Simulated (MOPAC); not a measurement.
MOPAC input (AM1):

```
AM1 FORCE THERMO(298,298) PRECISE LET GEO-OK AUX(PRECISION=9) THREADS=1
C2N2

N     0.00000000 1    0.00000000 1   -1.85461557 1
C     0.00000000 1   -0.00000000 1   -0.69213625 1
C    -0.00000000 1   -0.00000000 1    0.69213655 1
N    -0.00000000 1    0.00000000 1    1.85461529 1
```

Which zero-point energy does it print?

11.73 kcal/mol, from the harmonic wavenumbers of AM1.
